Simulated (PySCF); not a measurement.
Gas-phase reaction: B2O3 + SO = B2O2 + SO2

Energies from PySCF (xtb for GFN2), thermal terms from the rigid-rotor harmonic-oscillator model, ideal gas at 1 bar. 'Table' is the NASA 1993 thermochemical table (part measured, part estimated). † marks an energy on the PBE0/def2-TZVP geometry and frequencies; other levels use their own. MP2 freezes the core. Open shells (unrestricted): SO (multiplicity 3); the rest are closed-shell singlets. GFN2 has no spin-polarisation term. B3LYP is the form with VWN-RPA correlation. MP2 isn't extrapolated to the basis-set limit; its ΔH°(298 K) is 160.7 kJ in def2-SVP and 63.3 kJ in def2-TZVPP. The harmonic model lacks anharmonicity and excited electronic states, which grow with temperature; levels with a mode under 35 cm⁻¹ are left out. Soft modes under 120 cm⁻¹ make the harmonic entropy rough for B2O3. The table's entry may be an old estimate for B2O3, SO, B2O2 (not checked at source). Warning, point group unlike the PBE0 one: B2O3 (GFN2-xTB).

```
level               ΔH°(298 K), kJ  minus table  ΔG°(2500 K), kJ
------------------  --------------  -----------  ---------------
table                         78.1            -            114.7
B3LYP/def2-TZVP†             111.6         33.5            137.6
GFN2-xTB                      84.6          6.5            117.2
HF/def2-TZVP†                229.7        151.6            255.7
MP2/def2-SVP†                160.7         82.6            186.7
PBE0/def2-SVP†               191.0        112.9            217.0
ωB97X-V/def2-TZVP†            96.2         18.1            122.2
```
